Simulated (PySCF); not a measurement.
Computed shifts of a molecule C₃H₅NO, PBE0/pcSseg-1 run with PySCF, GIAO, gas phase, equivalent atoms averaged, in ppm (number of nuclei): ¹⁵N: 309.8 (1). ¹³C: 122.6 (1), 64.0 (1), 24.9 (1). ¹H: 4.05 (2), 2.68 (1), 2.22 (1), 0.36 (1). References: ¹⁵N against NH3 (σ = 267.4 ppm); ¹³C against TMS (σ = 186.3 ppm); ¹⁷O against H2O (σ = 334.2 ppm); ¹H against TMS (σ = 31.56 ppm), references at their B3LYP-D3(BJ)/def2-TZVP geometries, non-relativistic. Geometry: PBE0-D3(BJ)/def2-SVP. Other conformers were not sampled.

Task: Which molecule gave these data?
A. CC1=NCO1
B. N#CCCO
C. C1=NCCO1
D. C/C=N\C=O

Result: B, N#CCCO
